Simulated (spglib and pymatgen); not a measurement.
An unreduced description of a crystal follows.

```
ErCoSi2
1.0
   -1.98490     8.09168     3.91773
    0.00000   -16.18336     0.00000
    3.96980     0.00000    -3.91773
Co Er Si
2 2 4
Direct
  0.16901   0.29692   0.43410
  0.16901   0.44036   0.93410
  0.16901   0.22757   0.93410
  0.16901   0.50971   0.43410
  0.16901   0.86842   0.93410
  0.16901   0.16141   0.43410
  0.16901   0.86886   0.43410
  0.16901   0.57587   0.93410
```

Task: Determine the space group and list the independent atoms.

Result: Orthorhombic, point group mmm, Pearson symbol oS16; the primitive cell holds 8 atoms. Sites, in one of the equivalent choices of origin:

Space group Cmcm (No. 63); a = 3.9698 Å, b = 16.1834 Å, c = 3.9177 Å, α = 90.00°, β = 90.00°, γ = 90.00°

```csv
atom,site,symmetry,x,y,z
Er,4c,m2m,0.0000,0.1089,0.7500
Co,4c,m2m,0.0000,0.6783,0.2500
Si,4c,m2m,0.0000,0.2502,0.2500
Si,4c,m2m,0.0000,0.5428,0.2500
```

Structure: Materials Project mp-3128, relaxed with DFT. (spglib and pymatgen; tolerance 0.01 Å.)
